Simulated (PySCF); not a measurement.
Zero-point energy (kcal/mol) of eight compounds of closed-shell metals: PBE-D3(BJ) beside PBE0-D3(BJ), computed with PySCF for isolated molecules in the bases named; differences from unrounded values. The eight are the first of their class met in an unordered collection, after screening for sound electronic states; none was chosen by its value. Each level has its own optimised geometry.

| molecule | basis | PBE0-D3(BJ) |
|---|---|---|
| Al(F)(Cl)(vinyl) (C2H3AlClF), SMILES C=[CH][Al]([F])[Cl] | def2-SVP | 29.17 |
| Ga(SH)3 (GaH3S3), SMILES [SH][Ga]([SH])[SH] | def2-SVP | 17.71 |
| Al(AsH2)(Me)(OH) (CH6AlAsO), SMILES [CH3][Al]([OH])[AsH2] | def2-SVP | 40.69 |
| CH₅AlOSe, SMILES [CH3][Al]([OH])[SeH] | def2-SVP | 36.19 |
| Mg(Br)(SMe) (CH₃BrMgS), SMILES C[S][Mg][Br] | def2-SVP | 25.04 |
| Al(H)2(OiPr) (C₃H₉AlO), SMILES CC(C)[O][AlH2] | def2-SVP | 70.29 |
| Ga(Cl)(SH)2 (ClGaH₂S₂), SMILES [Ga]([SH])([Cl])[SH] | def2-SVP | 12.75 |
| CH₃BrMgO, SMILES C[O][Mg][Br] | def2-SVP | 26.59 |

### Question
Estimate the PBE-D3(BJ) values and say how PBE-D3(BJ) differs from PBE0-D3(BJ) over the set. (Estimate from the structure and the level; the computed values follow.)

### Answer

| molecule | PBE-D3(BJ) | difference |
|---|---|---|
| Al(F)(Cl)(vinyl) (C2H3AlClF), SMILES C=[CH][Al]([F])[Cl] | 28.21 | -0.96 |
| Ga(SH)3 (GaH3S3), SMILES [SH][Ga]([SH])[SH] | 17.01 | -0.70 |
| Al(AsH2)(Me)(OH) (CH6AlAsO), SMILES [CH3][Al]([OH])[AsH2] | 39.33 | -1.36 |
| CH₅AlOSe, SMILES [CH3][Al]([OH])[SeH] | 35.04 | -1.15 |
| Mg(Br)(SMe) (CH₃BrMgS), SMILES C[S][Mg][Br] | 24.23 | -0.80 |
| Al(H)2(OiPr) (C₃H₉AlO), SMILES CC(C)[O][AlH2] | 68.02 | -2.28 |
| Ga(Cl)(SH)2 (ClGaH₂S₂), SMILES [Ga]([SH])([Cl])[SH] | 12.26 | -0.49 |
| CH₃BrMgO, SMILES C[O][Mg][Br] | 25.59 | -1.00 |
PBE-D3(BJ) lies below PBE0-D3(BJ) in 8 and above it in 0 of the eight; the mean signed difference is -1.09 and the largest -2.28 kcal/mol.
